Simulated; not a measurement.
# Direct or indirect: PbO2 sheet (P-3m1)

```xyz
3
Lattice="3.4133 0.0000 0.0000 1.7066 2.9560 0.0000 0.0000 0.0000 17.1200" Properties=species:S:1:pos:R:3 pbc="T T T"
Pb    1.7066    0.9853    8.5600
O     0.0000    0.0000    7.4981
O     3.4133    1.9706    9.6219
```

Method: PBE, independent particles, without spin-orbit coupling, line width 0.1 eV (Gaussian). The band structure gives a fundamental gap of 1.28 eV. The spectrum of vertical transitions near the edge:

```
E (eV)  absorbance (%), E ∥ xy
  0.84                    0.00
  0.96                    0.00
  1.08                    0.00
  1.20                    0.00
  1.32                    0.00
  1.44                    0.00
  1.56                    0.01
  1.68                    0.10
  1.80                    0.22
  1.92                    0.31
  2.04                    0.41
  2.16                    0.53
  2.28                    0.72
  2.40                    1.78
  2.52                    3.69
  2.64                    4.09
  2.76                    4.07
  2.88                    4.08
  3.00                    4.11
  3.12                    4.17
  3.24                    4.28
  3.36                    4.24
```

**Question.** Is the gap direct or indirect, and about where do vertical transitions set in?

**Answer.** Indirect, by the band path, whose least direct gap is 1.63 eV. The curves fit this: they stay near zero above 1.28 eV and rise only from about 1.6 eV, though a forbidden direct transition would look alike. Lines are broadened by 0.1 eV, which spreads the edge, and phonons, which would give weak absorption from the fundamental gap up, are left out. Along the first axis the transitions at the gap are weak, so the curve there climbs slowly.

Note: cells built here by substitution need not match a known phase.

Measured cost of the runs behind these results (PBE, PbO2, 3 atoms, k-mesh 9×9×1, cutoff 420 eV), all on 4 threads of Intel Xeon Platinum 8488C (Sapphire Rapids), shared host:

| run | dense mesh | wall time |
| --- | --- | --- |
| cell relaxation | – | 8.5 s |
| SCF and bands | – | 1.6 s |
| SCF and optical response | 18×18×1 | 8.6 s |

[Logs are printed without paths, hosts, clocks, repeated set-up lines and the standing remarks that a program may print on its own settings, such as how far it seeks lower states.]
